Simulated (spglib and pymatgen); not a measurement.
**Mn2Ge in P6₃/mmc**

Space group P6₃/mmc (No. 194); a = 4.187 Å, b = 4.187 Å, c = 5.106 Å, α = 90.00°, β = 90.00°, γ = 120.00°

```json
[
 {"atom": "Mn", "site": "2a", "symmetry": "-3m.", "x": "0.0000", "y": "0.0000", "z": "0.0000"},
 {"atom": "Mn", "site": "2d", "symmetry": "-6m2", "x": "0.6667", "y": "0.3333", "z": "0.2500"},
 {"atom": "Ge", "site": "2c", "symmetry": "-6m2", "x": "0.3333", "y": "0.6667", "z": "0.2500"}
]
```

The cell is strained by -2 % along [111]; perpendicular directions and fractional coordinates are kept.

Problem. Give the symmetry of the changed crystal and its independent sites.

Solution. Monoclinic, point group 2/m (order 4, from 24), Pearson symbol mS12. Sites in one of the equivalent settings:

Space group C2/c (No. 15); a = 4.153 Å, b = 7.252 Å, c = 5.045 Å, α = 90.00°, β = 91.14°, γ = 90.00°

```json
[
 {"atom": "Mn", "site": "4a", "symmetry": "-1", "x": "0.0000", "y": "0.0000", "z": "0.0000"},
 {"atom": "Mn", "site": "4e", "symmetry": "2", "x": "0.0000", "y": "0.6667", "z": "0.2500"},
 {"atom": "Ge", "site": "4e", "symmetry": "2", "x": "0.0000", "y": "0.3333", "z": "0.2500"}
]
```

Coordinates from mp-20473 of the Materials Project (computed, not measured). Analysis: spglib and pymatgen, 0.01 Å.
